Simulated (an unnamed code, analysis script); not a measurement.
## LiMnO2: moments against volume

Aim: follow the moments and energy of LiMnO2 as the cell is scaled, from three starts.

Method: LDA with U = 4 eV on Mn d, PAW set soft_2 (files made for PBE), in the unnamed code.

In doubt: warnings of the run leave room for a lower electronic state (in some of the runs), so energies may not be the lowest and differences between runs may mislead.

## Step 1: The structure

It takes space group C2/m (No. 12, monoclinic). The conventional cell has a = 5.441 Å, b = 2.810 Å, c = 5.358 Å, α = 90.00°, β = 116.23°, γ = 90.00°. Nearest to Li lie 6 O at 2.09 to 2.26 Å. Nearest to Mn lie 6 O at 1.92 to 2.33 Å. O has 3 Mn at 1.92 to 2.33 Å and 3 Li at 2.09 to 2.26 Å nearest. Farther neighbours and most contacts between anions are not listed.

The cell comes from the Materials Project, a database of computed structures, and the real compound, where it exists, may take another one.

## Step 2: Starting state

First a free collinear run, to see which state the typed moments lead to.

Input file input.yaml:

```yaml
crystal:
  lattice:
    - [2.7203706519, -1.404937245, 0.0]
    - [2.7203706519, 1.404937245, 0.0]
    - [-2.3676886048, 0.0, 4.8062556516]
  atoms:
    - { symbol: Li, position: [0.5, 0.5, 0.5] }
    - { symbol: Mn, position: [0.0, 0.0, 0.0], spin: 4.5 }
    - { symbol: O, position: [0.72637246, 0.72637246, 0.23376538] }
    - { symbol: O, position: [0.27362754, 0.27362754, 0.76623462] }
magnetization:
  spin_polarized: true
kpoints:
  mp_grid: { grid: [6, 6, 3] }
hamiltonian:
  xc: lda
  hubbard: { sites: [{ species: Mn, l: d, u_eff: 4.0 }] }
scf:
  occupations: { method: fermi_dirac, width: 0.05 }
  max_iter: 120
  convergence: { dr2_threshold: 1.0e-08 }
```

On the command line:

```bash
$ dft run input.yaml --threads 1 --pin off --max-ram 2048MiB --backend cpu --events-out ev --progress --plain --runs-dir out
```

Numbers of over 12 decimals in the logs are rounded to 6 here.

What it wrote:

```text
Li: projections on atomic orbitals take those of the free atom 1s2 2s1, of charge +0.00 (hamiltonian.pseudopotentials.projection_atoms); the dataset's partial waves leave at most 8.9e-11 of an orbital's norm unspanned inside its sphere
Mn: projections on atomic orbitals take those of the free atom [Ne] 3s2 3p6 3d5 4s2, of charge +0.00 (hamiltonian.pseudopotentials.projection_atoms); the dataset's partial waves leave at most 9.0e-7 of an orbital's norm unspanned inside its sphere
O: projections on atomic orbitals take those of the free atom [He] 2s2 2p4, of charge +0.00 (hamiltonian.pseudopotentials.projection_atoms); the dataset's partial waves leave at most 1.9e-8 of an orbital's norm unspanned inside its sphere
Engine: dft, x86_64-unknown-linux-gnu
Pseudopotentials: kind: paw
Pseudopotential: Li, paw, valence charge 3, recommended cutoff 420 eV (normal), Li.paw
Pseudopotential: Mn, paw, valence charge 15, recommended cutoff 420 eV (normal), Mn.paw
Pseudopotential: O, paw, valence charge 6, recommended cutoff 420 eV (normal), O.paw
Functional definition: SPW92
  exchange = slater_x
  correlation = pw_c
Crystal: 4 atoms, lattice volume = 36.739 Å³
Basis set: ecut = 420 eV, 715 PW (Γ)
Bands: 22, of which v1, the nominal top of the filled ones, is band 15 counted from 1 (14 counted from 0)
Symmetry: 4 space group operations
Space group: C2/m (ITA 12), of the structure as read, at distance tolerance 3.3e-5 Å
Magnetic group: BNS 12.58 (UNI 65), of the structure as read, at distance tolerance 3.3e-5 Å
k-points: 34 of 108
Non-local potential: Li, projectors of the file, l = 0: 3, l = 1: 2, l = 2: 1
Non-local potential: Mn, projectors of the file, l = 0: 3, l = 1: 2, l = 2: 3, l = 3: 1
Non-local potential: O, projectors of the file, l = 0: 2, l = 1: 2, l = 2: 1
PAW form: soft (Blöchl's): semilocal exchange-correlation on the pseudo side does not see the compensation charge
PAW frozen core: Mn, regenerated for the run's functional, and the local potential with it (the file was generated under x = pbe(κ = 0.804, μ = 0.219515), c = pbe(β = 0.066725))
PAW frozen core: O, regenerated for the run's functional, and the local potential with it (the file was generated under x = pbe(κ = 0.804, μ = 0.219515), c = pbe(β = 0.066725))
PAW one-centre angular grid: Li, 110 points (default); XC on 64 Gauss nodes
PAW one-centre angular grid: Mn, 590 points (default); XC on 64 Gauss nodes
PAW one-centre angular grid: O, 110 points (default); XC on 64 Gauss nodes
Initial density: superposition of atomic densities (chi_scale 0.1, normalization cell, long waves kept (reshape's long-wave potential 0.13 eV rms))
Starting moments: Σ|m| = 4.5 μB on 1 of 4 sites
Initial wavefunctions: pseudopotential atomic-orbital guess
Functional: x = slater, c = lda
SCF iter   1: F=—  HF=-5155.452371 eV  |F-HF|=—  |Δ(HF+E_count)|=         —  Δρ=1.20e-1 (↑9.56e-2 ↓1.20e-1)  dr2=1.58e1  dr2_m=1.94e-1  M=4.000 μB ∫|m|=4.146 μB  β_m=0.30  ethr=3.10e-3  ⟨swp⟩=4.7  Hψ=5698  notcnv=0
preconditioner: auto → Kerker (q_TF=auto, 2.638 Å⁻¹)  [metal: Δε(μ)=0.073 eV  Ē_g=13.603 eV  σ=0.050 eV  W_gap=0.31  n_scr=16 (ndim 8)  ℏωp=27.4 eV  f_vac=0.000  D(μ)=1.16/eV (n_scr^D=4)]
spin=Collinear: Kerker preconditioning applied to the charge; magnetization (m = ρ↑ − ρ↓) channel mixes plain (no charge-response kernel on spin).
SCF iter   2: F=—  HF=-5153.355779 eV  |F-HF|=—  |Δ(HF+E_count)|=    2.10e0  Δρ=3.49e-2 (↑3.49e-2 ↓2.93e-2)  dr2=7.90e-1  dr2_m=1.65e-1  M=4.000 μB ∫|m|=4.300 μB  β_m=1.00  ethr=3.10e-3  ⟨swp⟩=3.0  Hψ=3749  notcnv=0  defer=81
preconditioner: auto → none  [insulator: Δε(μ)=0.380 eV  Ē_g=13.988 eV  σ=0.050 eV  W_gap=0.95  n_scr=16 (ndim 8)  ℏωp=27.4 eV  f_vac=0.000  D(μ)=0.04/eV (n_scr^D=0)  ε∞_Penn≈4.8]
SCF iter   3: F=—  HF=-5153.507999 eV  |F-HF|=—  |Δ(HF+E_count)|=   1.52e-1  Δρ=1.80e-2 (↑1.80e-2 ↓1.01e-2)  dr2=1.19e-1  dr2_m=1.04e-2  M=4.000 μB ∫|m|=4.282 μB  β_m=1.00  ethr=2.63e-3  ⟨swp⟩=2.5  Hψ=2239  notcnv=0  defer=81
SCF iter   4: F=—  HF=-5153.624774 eV  |F-HF|=—  |Δ(HF+E_count)|=   1.17e-1  Δρ=1.00e-2 (↑1.00e-2 ↓5.67e-3)  dr2=2.49e-2  dr2_m=3.12e-3  M=4.000 μB ∫|m|=4.251 μB  β_m=0.30  ethr=3.97e-4  ⟨swp⟩=2.8  Hψ=2571  notcnv=0  defer=81
SCF iter   5: F=—  HF=-5153.711895 eV  |F-HF|=—  |Δ(HF+E_count)|=   8.71e-2  Δρ=3.21e-3 (↑3.21e-3 ↓2.18e-3)  dr2=1.02e-3  dr2_m=2.19e-3  M=4.000 μB ∫|m|=4.229 μB  β_m=0.30  ethr=8.28e-5  ⟨swp⟩=3.0  Hψ=3121  notcnv=0  defer=82
SCF iter   6: F=—  HF=-5153.744764 eV  |F-HF|=—  |Δ(HF+E_count)|=   3.29e-2  Δρ=5.21e-3 (↑5.21e-3 ↓1.95e-3)  dr2=4.81e-3  dr2_m=4.08e-3  M=4.000 μB ∫|m|=4.205 μB  β_m=0.30  ethr=3.41e-6  ⟨swp⟩=2.0  Hψ=2617  notcnv=0  defer=82
SCF iter   7: F=—  HF=-5153.764024 eV  |F-HF|=—  |Δ(HF+E_count)|=   1.93e-2  Δρ=5.11e-3 (↑1.19e-3 ↓5.11e-3)  dr2=7.32e-3  dr2_m=2.77e-3  M=4.000 μB ∫|m|=4.189 μB  β_m=0.30  ethr=3.41e-6  ⟨swp⟩=2.3  Hψ=2937  notcnv=0  defer=83
SCF iter   8: F=—  HF=-5153.776245 eV  |F-HF|=—  |Δ(HF+E_count)|=   1.22e-2  Δρ=4.33e-3 (↑4.33e-3 ↓2.59e-3)  dr2=9.64e-4  dr2_m=4.01e-3  M=4.000 μB ∫|m|=4.172 μB  β_m=0.30  ethr=3.41e-6  ⟨swp⟩=2.4  Hψ=2883  notcnv=0  defer=85
SCF iter   9: F=—  HF=-5153.784262 eV  |F-HF|=—  |Δ(HF+E_count)|=   8.02e-3  Δρ=3.77e-3 (↑3.77e-3 ↓2.69e-3)  dr2=3.52e-4  dr2_m=3.50e-3  M=4.000 μB ∫|m|=4.160 μB  β_m=0.30  ethr=3.21e-6  ⟨swp⟩=1.6  Hψ=1992  notcnv=0  defer=85
SCF iter  10: F=—  HF=-5153.789335 eV  |F-HF|=—  |Δ(HF+E_count)|=   5.07e-3  Δρ=3.04e-3 (↑3.04e-3 ↓2.77e-3)  dr2=2.32e-5  dr2_m=2.83e-3  M=4.000 μB ∫|m|=4.150 μB  β_m=0.30  ethr=1.17e-6  ⟨swp⟩=2.1  Hψ=2315  notcnv=0  defer=85
[...]
SCF iter  14: F=—  HF=-5153.797104 eV  |F-HF|=—  |Δ(HF+E_count)|=   9.46e-4  Δρ=2.01e-3 (↑2.01e-3 ↓1.54e-3)  dr2=6.89e-5  dr2_m=1.06e-3  M=4.000 μB ∫|m|=4.125 μB  β_m=0.30  ethr=1.54e-8  ⟨swp⟩=2.0  Hψ=2524  notcnv=0  defer=85
SCF iter  15: F=—  HF=-5153.797733 eV  |F-HF|=—  |Δ(HF+E_count)|=   6.29e-4  Δρ=1.69e-3 (↑1.19e-3 ↓1.69e-3)  dr2=8.18e-5  dr2_m=6.94e-4  M=4.000 μB ∫|m|=4.121 μB  β_m=0.30  ethr=1.54e-8  ⟨swp⟩=2.6  Hψ=2650  notcnv=0  defer=85
Mixer restart at iter 15: flushing history
spin-set hold released at iteration 15 (site moments' squared step at or under half its running peak, from the soft ceiling on): the magnetisation degrees of freedom join the quasi-Newton model from the next iteration; the mixer history was flushed
SCF iter  16: F=—  HF=-5153.798127 eV  |F-HF|=—  |Δ(HF+E_count)|=   3.94e-4  Δρ=1.48e-3 (↑1.48e-3 ↓1.12e-3)  dr2=5.57e-5  dr2_m=5.65e-4  M=4.000 μB ∫|m|=4.118 μB  β_m=0.65  ethr=1.54e-8  ⟨swp⟩=2.3  Hψ=2456  notcnv=0  defer=85
SCF iter  17: F=—  HF=-5153.798742 eV  |F-HF|=—  |Δ(HF+E_count)|=   6.15e-4  Δρ=1.24e-3 (↑4.08e-4 ↓1.24e-3)  dr2=3.19e-4  dr2_m=2.16e-4  M=4.000 μB ∫|m|=4.112 μB  β_m=0.82  ethr=1.54e-8  ⟨swp⟩=3.0  Hψ=2940  notcnv=0  defer=85
SCF iter  18: F=—  HF=-5153.798987 eV  |F-HF|=—  |Δ(HF+E_count)|=   2.45e-4  Δρ=2.34e-4 (↑2.34e-4 ↓1.28e-4)  dr2=2.96e-5  dr2_m=1.26e-6  M=4.000 μB ∫|m|=4.104 μB  β_m=0.74  ethr=1.54e-8  ⟨swp⟩=2.5  Hψ=2670  notcnv=0  defer=85
SCF iter  19: F=—  HF=-5153.798980 eV  |F-HF|=—  |Δ(HF+E_count)|=   7.09e-6  Δρ=1.11e-4 (↑4.65e-5 ↓1.11e-4)  dr2=6.14e-6  dr2_m=5.29e-7  M=4.000 μB ∫|m|=4.104 μB  β_m=0.68  ethr=1.54e-8  ⟨swp⟩=2.0  Hψ=2440  notcnv=0  defer=85
SCF iter  20: F=—  HF=-5153.798979 eV  |F-HF|=—  |Δ(HF+E_count)|=   1.11e-6  Δρ=3.96e-5 (↑1.31e-5 ↓3.96e-5)  dr2=1.07e-6  dr2_m=8.78e-8  M=4.000 μB ∫|m|=4.104 μB  β_m=0.74  ethr=1.54e-8  ⟨swp⟩=2.0  Hψ=1964  notcnv=0  defer=85
SCF iter  21: F=—  HF=-5153.798979 eV  |F-HF|=—  |Δ(HF+E_count)|=   1.36e-7  Δρ=1.03e-5 (↑7.79e-6 ↓1.03e-5)  dr2=6.89e-8  dr2_m=8.42e-9  M=4.000 μB ∫|m|=4.104 μB  β_m=0.70  ethr=3.56e-9  ⟨swp⟩=2.1  Hψ=1802  notcnv=0  defer=85
SCF iter  22: F=-5153.798979 eV  HF=-5153.798979 eV  |F-HF|=1.73e-10  |Δ(HF+E_count)|=   1.19e-8  Δρ=1.37e-6 (↑1.21e-6 ↓1.37e-6)  dr2=4.49e-11  dr2_m=5.36e-10  M=4.000 μB ∫|m|=4.104 μB  ethr=3.33e-11  ⟨swp⟩=1.1  Hψ=3746  notcnv=0
SCF 1 converged in 22 iterations: F = -5153.798979 eV  dr2 = 4.49e-11
  greatest PAW one-centre occupation: 1.003 electrons in one spin orbital (limit 2), on the Mn atom at site 1 (counted from 0), in its partial waves of l = 1
SCF converged after 22 iterations
Magnetization: 4.0000 μB (17.0000 up, 13.0000 down)
Absolute magnetization: 4.1120 μB (∫|ρ↑−ρ↓|, with the PAW one-centre terms)
Spin contamination: 0.0544 ħ² per cell (⟨S²⟩ above its minimum at these occupations)
Per-site moments (μB) at R_I (Å): [(0.000207324, 0.860140), (3.292537, 0.793038), (0.045585, 0.793038), (0.045585, 0.793038)]
Free energy (F): -5153.798979 eV
Harris-Foulkes:  -5153.798979 eV  (|F-HF|=1.73e-10)
Internal energy: -5153.798979 eV  (E = F + TS)
E sigma→0 (E₀):  -5153.798979 eV
Entropy (-TS):   -0.000000 eV (-0.000 meV/atom)
Fermi energy:    9.634909 eV
--- Per-component energies (eV) ---
  E_band       = -393.538641
  E_kinetic    = 669.792543
  E_local      = -3207.135981  (includes V_loc(G=0)·N_el)
  E_nonlocal   = 315.873307
  E_hartree    = 1280.484622
  E_xc         = -267.921331
  E_vxc        = -344.857139  (∫ρ·V_xc dr)
  E_hubbard    = 1.632128  (on-site DFT+U / exact-exchange correction)
  E_vhub       = -6.987758  (the Hubbard potential's part of the band-sum identity)
  E_paw        = -1554.651675  (= ΣΔE_a)
  E_vpaw       = -381.197858  (= ΣTr[D̂ρ^β])
  E_aug_tail   = 0.005000  (compensation charges beyond the density's cutoff)
  E_ewald      = -2392.455389
  E_core_change = 0.577796  (= ΣΔE_core)
  E_smearing   = -0.000000  (= −TS)
  E_closure    = -0.000000  (closes the sum)
  Σ components = -5153.798979   (vs F -5153.798979, Δ=0.00e0)
Occupation matrices written to <dir>
```

Elapsed: 3.5 s, on 1 thread of Intel Xeon 6975P-C (Granite Rapids), shared host; peak memory 0.4 GiB.

In the SCF lines HF is the Harris–Foulkes energy and dr2 the Hartree energy of the density residual, in eV; the loop may stop once dr2 is under the threshold and the program's other checks hold. Hψ counts applications of the Hamiltonian.

Spin moment in the atom's sphere by atom:

| atom | spin moment in the atom's sphere (μB) |
| --- | --- |
| Li1 | 0.00 |
| Mn2 | 3.29 |
| O3 | 0.05 |
| O4 | 0.05 |

Tables count atoms from 1; parts of the log count from 0.

The run ends ferromagnetic, with a net moment of 4 μB a cell. With one Mn atom carrying the moment, parallel order of its images is forced by the cell, not found.

The cell's volume is scaled by the factor named; fractional positions stay, and energies count from the lowest run.

## Step 3: Factor 0.7, typed moments

Three starts at each size show whether high-spin, low-spin and non-magnetic states coexist. One mesh, built for the smallest cell, and one cutoff serve all sizes, so that energies can be subtracted.

input.yaml, the sections that differ from step 2:

```yaml
crystal:
  lattice:
    - [2.41542799, -1.2474494, 0.0]
    - [2.41542799, 1.2474494, 0.0]
    - [-2.10228019, 0.0, 4.26749363]
  atoms:
    - { symbol: Li, position: [0.5, 0.5, 0.5] }
    - { symbol: Mn, position: [0.0, 0.0, 0.0], spin: 4.5 }
    - { symbol: O, position: [0.72637246, 0.72637246, 0.23376538] }
    - { symbol: O, position: [0.27362754, 0.27362754, 0.76623462] }
kpoints:
  mp_grid: { grid: [7, 7, 4] }
basis:
  ecutwfc: 420.0
output:
  stress: true
# magnetization, hamiltonian, scf: as in step 2
```

What it wrote:

```text
Warning: output.stress: scf.convergence.dr2_threshold = 1e-8 eV is looser than the 4e-10 eV advised for a printed stress (1e-10 eV for each atom of the cell: 4). What an SCF threshold leaves in a stress goes as its square root, and in the free energy as the threshold itself, and one threshold admits the most on a small cell: [figures from the program's tests cut] Set scf.convergence.dr2_threshold to 4e-10 eV or tighter. The threshold is an SCF's pass mark: one that does not reach it within its budget of iterations ends unconverged, or closes short of it on a stop that the run arms, and scf.convergence.dr2_threshold's page says what that costs each kind of run
[...]
Crystal: 4 atoms, lattice volume = 25.717 Å³
Basis set: ecut = 420 eV, 519 PW (Γ)
Bands: 22, of which v1, the nominal top of the filled ones, is band 15 counted from 1 (14 counted from 0)
Symmetry: 4 space group operations
[...]
k-points: 60 of 196
[...]
Starting moments: Σ|m| = 4.5 μB on 1 of 4 sites
[...]
SCF iter   1: F=—  HF=-5151.431231 eV  |F-HF|=—  |Δ(HF+E_count)|=         —  Δρ=1.12e-1 (↑7.38e-2 ↓1.12e-1)  dr2=6.43e0  dr2_m=3.96e-1  M=3.976 μB ∫|m|=4.034 μB  β_m=0.30  ethr=3.10e-3  ⟨swp⟩=5.3  Hψ=10303  notcnv=0
[...]
SCF iter   8: F=—  HF=-5150.931315 eV  |F-HF|=—  |Δ(HF+E_count)|=   1.62e-2  Δρ=9.17e-3 (↑8.40e-3 ↓9.17e-3)  dr2=1.54e-4  dr2_m=1.82e-2  M=3.996 μB ∫|m|=4.002 μB  β_m=0.30  ethr=1.16e-6  ⟨swp⟩=2.1  Hψ=4350  notcnv=0  defer=233
[...]
spin-set hold released at iteration 8 (site moments contracting): the magnetisation degrees of freedom join the quasi-Newton model from the next iteration; the mixer history was flushed
SCF iter   9: F=—  HF=-5150.940840 eV  |F-HF|=—  |Δ(HF+E_count)|=   9.53e-3  Δρ=7.31e-3 (↑7.31e-3 ↓6.87e-3)  dr2=4.20e-5  dr2_m=1.18e-2  M=3.996 μB ∫|m|=4.001 μB  β_m=0.61  ethr=5.12e-7  ⟨swp⟩=2.0  Hψ=4169  notcnv=0  defer=233
[...]
SCF iter  16: F=-5150.954878 eV  HF=-5150.954878 eV  |F-HF|=1.27e-11  |Δ(HF+E_count)|=   3.97e-9  Δρ=7.44e-7 (↑5.00e-7 ↓7.44e-7)  dr2=4.14e-11  dr2_m=6.75e-11  M=3.995 μB ∫|m|=3.998 μB  ethr=3.33e-11  ⟨swp⟩=4.0  Hψ=7362  notcnv=0
SCF 1 converged in 16 iterations: F = -5150.954878 eV  dr2 = 4.14e-11
[...]
SCF converged after 16 iterations
Magnetization: 3.9946 μB (16.9973 up, 13.0027 down)
Absolute magnetization: 3.9986 μB (∫|ρ↑−ρ↓|, with the PAW one-centre terms)
[...]
Per-site moments (μB) at R_I (Å): [(0.00591692, 0.763722), (2.867280, 0.704142), (0.164640, 0.704142), (0.164640, 0.704142)]
Free energy (F): -5150.954878 eV
[...]
Internal energy: -5150.954138 eV  (E = F + TS)
E sigma→0 (E₀):  -5150.954508 eV
Entropy (-TS):   -0.000741 eV (-0.185 meV/atom)
Fermi energy:    16.554284 eV
[...]
--- Stress (GPa, compression-positive) ---
       91.150584      -0.000000      33.312216
       -0.000000     160.546904      -0.000000
       33.312216      -0.000000     114.786416
  P = ⅓ Tr σ = 122.1613 GPa (1221.613 kbar)
Occupation matrices written to <dir>
```

The job ended after 4.8 s (1 thread; peak memory 0.43 GiB).

It ends ferromagnetic, with 2.87 μB on the largest site.

## Step 4: Factor 0.7, starting moments cut to 30 %

The density is converged from the given moments; the state reached depends on that start.

input.yaml: that of step 3 with these lines changed.

```diff
@@ -7,3 +7,3 @@
     - { symbol: Li, position: [0.5, 0.5, 0.5] }
-    - { symbol: Mn, position: [0.0, 0.0, 0.0], spin: 4.5 }
+    - { symbol: Mn, position: [0.0, 0.0, 0.0], spin: 1.35 }
     - { symbol: O, position: [0.72637246, 0.72637246, 0.23376538] }
```

What it wrote:

```text
[...]
Crystal: 4 atoms, lattice volume = 25.717 Å³
Basis set: ecut = 420 eV, 519 PW (Γ)
Bands: 20, of which v1, the nominal top of the filled ones, is band 15 counted from 1 (14 counted from 0)
Symmetry: 4 space group operations
[...]
k-points: 60 of 196
[...]
k-point 1 ↑: bands = [... 11 lower, 11.1281, 11.4895, 12.4554, 12.7272, 13.8602, 16.0089, 19.4989, 23.4279, ... 1 higher]
  k-point 2 ↑: bands = [... 11 lower, 11.0860, 11.1382, 12.3631, 12.6793, 14.0105, 16.1015, 19.4873, 24.1135, ... 1 higher]
  k-point 59 ↓: bands = [... 11 lower, 11.3804, 11.3882, 18.0176, 19.1583, 19.5202, 20.9569, 21.1722, 26.5385, ... 1 higher]
Occupation matrices written to <dir>
[key lines of the parts left out:]
SCF converged after 2 iterations
Magnetization: 3.9946 μB (16.9973 up, 13.0027 down)
Free energy (F): -5150.954878 eV
Fermi energy:    16.554283 eV
P = ⅓ Tr σ = 122.1613 GPa (1221.613 kbar)
```

Elapsed: 21 s, on 1 thread; peak memory 0.52 GiB.

It ends ferromagnetic, with 2.87 μB on the largest site.

## Step 5: Factor 0.86, typed moments

A self-consistent run from these starting moments shows which magnetic state they lead to.

input.yaml, the sections that differ from step 4:

```yaml
crystal:
  lattice:
    - [2.58698691, -1.33605112, 0.0]
    - [2.58698691, 1.33605112, 0.0]
    - [-2.25159738, 0.0, 4.57059793]
  atoms:
    - { symbol: Li, position: [0.5, 0.5, 0.5] }
    - { symbol: Mn, position: [0.0, 0.0, 0.0], spin: 4.5 }
    - { symbol: O, position: [0.72637246, 0.72637246, 0.23376538] }
    - { symbol: O, position: [0.27362754, 0.27362754, 0.76623462] }
# magnetization, kpoints, hamiltonian, scf, basis, output: as in step 4
```

What it wrote:

```text
[...]
Crystal: 4 atoms, lattice volume = 31.595 Å³
Basis set: ecut = 420 eV, 615 PW (Γ)
Bands: 22, of which v1, the nominal top of the filled ones, is band 15 counted from 1 (14 counted from 0)
Symmetry: 4 space group operations
[...]
k-points: 60 of 196
[...]
Free energy (F): -5153.471089 eV
[...]
Internal energy: -5153.471089 eV  (E = F + TS)
E sigma→0 (E₀):  -5153.471089 eV
Fermi energy:    12.512117 eV
[...]
--- Stress (GPa, compression-positive) ---
       21.272291       0.000000       8.868309
        0.000000      39.688104       0.000000
        8.868314       0.000000      27.109980
  P = ⅓ Tr σ = 29.3568 GPa (293.568 kbar)
Occupation matrices written to <dir>
[key lines of the parts left out:]
SCF converged after 16 iterations
Magnetization: 4.0000 μB (17.0000 up, 13.0000 down)
```

It took 5 s on 1 thread; peak memory 0.44 GiB.

It ends ferromagnetic, with 3.11 μB on the largest site.

Between step 3 and this run (scale 0.86) the value for the largest spin moment in the atom's sphere moves from 2.87 μB to 3.11 μB (+8 %).

## Step 6: Factor 1, typed moments

input.yaml: that of step 5 with these lines changed.

```diff
@@ -2,5 +2,5 @@
   lattice:
-    - [2.58698691, -1.33605112, 0.0]
-    - [2.58698691, 1.33605112, 0.0]
-    - [-2.25159738, 0.0, 4.57059793]
+    - [2.72037065, -1.40493724, 0.0]
+    - [2.72037065, 1.40493724, 0.0]
+    - [-2.3676886, 0.0, 4.80625565]
   atoms:
```

What it wrote:

```text
[...]
Crystal: 4 atoms, lattice volume = 36.739 Å³
Basis set: ecut = 420 eV, 715 PW (Γ)
Bands: 22, of which v1, the nominal top of the filled ones, is band 15 counted from 1 (14 counted from 0)
Symmetry: 4 space group operations
[...]
k-points: 60 of 196
[...]
Internal energy: -5153.799497 eV  (E = F + TS)
E sigma→0 (E₀):  -5153.799497 eV
Entropy (-TS):   -0.000000 eV (-0.000 meV/atom)
Fermi energy:    9.588716 eV
[...]
--- Stress (GPa, compression-positive) ---
       -4.084215       0.000000      -0.178348
        0.000000      -4.491707      -0.000000
       -0.178345      -0.000000      -4.830834
  P = ⅓ Tr σ = -4.4689 GPa (-44.689 kbar)
Occupation matrices written to <dir>
[key lines of the parts left out:]
SCF converged after 22 iterations
Magnetization: 4.0000 μB (17.0000 up, 13.0000 down)
Free energy (F): -5153.799497 eV
```

Wall time 6.7 s (1 thread); peak memory 0.46 GiB.

It ends ferromagnetic, with 3.29 μB on the largest site.

For the largest spin moment in the atom's sphere, step 3 gave 2.87 μB; this run, with scale 1, gives 3.29 μB (+15 %).

(Continued in part 2 of 2.)

[Logs and program files are shortened in this print: banners, set-up blocks, solver, clock and traceback lines can be left out without a mark of their own.]

[Logs are printed without paths, hosts, clocks, repeated set-up lines and the standing remarks that a program may print on its own settings, such as how far it seeks lower states.]

[Hosts, paths, dates, database ids (printed as entryN), source tags and the programs' standing remarks are cut or masked in the printed files.]

[Where the input sets lower_state_search to off, the program did not look for lower states, so one may exist.]
